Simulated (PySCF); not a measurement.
Gas-phase reaction: 4 CuF + C = 2 Cu2 + CF4

Computed with PySCF (xtb for GFN2) and rigid-rotor harmonic-oscillator thermochemistry at 1 bar. The comparison is the NASA 1993 polynomial table, which mixes measured and estimated data. After a fit of one offset per element over all species, the range-separated, M06-2X, PBE0/def2-QZVP and CCSD(T)/def2-TZVPP enthalpies, where run, lie to one side of the table for Cu2 (-17 kJ/mol): a fault of the table's entry, another state or a shared error of the levels is possible; this was not checked at source. † marks an energy on the PBE0/def2-TZVP geometry and frequencies; other levels use their own. CCSD(T) freezes the core. Open shells (unrestricted): C (multiplicity 3, electronic degeneracy 9); the rest are closed-shell singlets. GFN2 has no spin-polarisation term. Spin-orbit splitting is ignored; it lowers the true energy and changes the entropy of C. Cu: all electrons, no relativistic terms. For this reaction the table lies outside the span of B3LYP, CCSD(T), M06-2X, MP2, PBE0, r2SCAN, ωB97M-V, ωB97X-V in their largest bases here; which side is off was not settled. CCSD(T) isn't extrapolated to the basis-set limit; its ΔH°(298 K) is -793.8 kJ in def2-SVP and -720.2 kJ in def2-TZVPP. The harmonic model lacks anharmonicity and excited electronic states, which grow with temperature; levels with a mode under 35 cm⁻¹ are left out. The table's entry may be an old estimate for CuF, Cu2 (not checked at source). Warning, large T1 diagnostic: Cu2, CuF (CCSD(T)/def2-SVP†, CCSD(T)/def2-TZVPP†).

| level | ΔH°(298 K), kJ | minus table | ΔG°(1800 K), kJ |
|---|---|---|---|
| table | -628.9 | - | -44.0 |
| CCSD(T)/def2-SVP† | -793.8 | -164.9 | -209.5 |
| CCSD(T)/def2-TZVPP† | -720.2 | -91.3 | -135.9 |
| GFN2-xTB | -823.7 | -194.8 | -241.5 |
| PBE0/def2-QZVP† | -773.7 | -144.8 | -189.4 |
| r2SCAN/def2-TZVP† | -797.0 | -168.1 | -212.8 |
| ωB97M-V/def2-TZVP† | -757.0 | -128.1 | -172.7 |
